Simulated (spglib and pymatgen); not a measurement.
GePdS3 structure problem

GePdS3: monoclinic, a = 14.7606 Å, b = 3.4715 Å, c = 9.3212 Å, α = 90.00°, β = 107.21°, γ = 90.00°.

**Question.** Give the spacings of the planes (0 2 -1) and (2 0 -1) and the angle between them.

**Answer.** d(0 2 -1) = 1.704 Å, d(2 0 -1) = 6.550 Å, angle between normals 84.9°; both lie in the zone [-1 -1 -2].

**Question.** Give the spacings of the planes (1 -1 2) and (3 2 -2) and the angle between them.

**Answer.** d(1 -1 2) = 2.600 Å, d(3 2 -2) = 1.582 Å, angle between normals 142.1°; both lie in the zone [-2 8 5].

**Question.** Give the spacings of the planes (0 -2 3) and (-1 -1 2) and the angle between them.

**Answer.** d(0 -2 3) = 1.498 Å, d(-1 -1 2) = 2.784 Å, angle between normals 11.9°; both lie in the zone [-1 -3 -2].

The structure is the DFT-relaxed one (GGA, GGA+U or r2SCAN) of Materials Project entry mp-541785. Worked out with spglib and pymatgen to 0.01 Å.
